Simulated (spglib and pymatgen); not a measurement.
Space group Cmcm (No. 63); a = 5.273 Å, b = 7.951 Å, c = 6.522 Å, α = 90.00°, β = 90.00°, γ = 90.00°

```csv
atom,site,symmetry,x,y,z
Fe,4a,2/m..,0.0000,0.0000,0.0000
S,4c,m2m,0.0000,0.3496,0.2500
O,8g,..m,0.2310,0.4581,0.2500
O,8f,m..,0.0000,0.2480,0.0636
```

Q: Which lines does a powder of this crystal give with neutron radiation (λ = 1.5401 Å)?

A: Simulated powder pattern, neutron, λ = 1.5401 Å (kinematic, ideal powder, no thermal factors, coherent scattering alone; the 30 strongest lines at most, above 1 %, up to 2θ = 90°):

```
2θ (°)  I/Imax (%)    hkl
------  ----------  -----
20.19           27  (110)
24.40           45  (111)
26.22           27  (021)
33.97           19  (200)
34.20           73  (112)
37.95           22  (130)
41.03           27  (220)
44.12           98  (202)
45.59           41  (040)
46.55           18  (113)
50.00           34  (222)
53.32           15  (310)
53.96           21  (042)
56.36           27  (004)
57.48           30  (133)
58.05           16  (240)
59.91           22  (241)
61.39           30  (024)
63.43           17  (330)
65.31          100  (242)
67.86           16  (152)
69.97           18  (134)
71.49           40  (400)
73.84           19  (243)
76.02           22  (115)
76.26           19  (153)
81.30           16  (314)
82.75           20  (261)
89.01           31  (440)
89.93           24  (334)
```

The structure is the DFT-relaxed one (GGA, GGA+U or r2SCAN) of Materials Project entry mp-19112. Analysis: spglib and pymatgen, 0.01 Å.
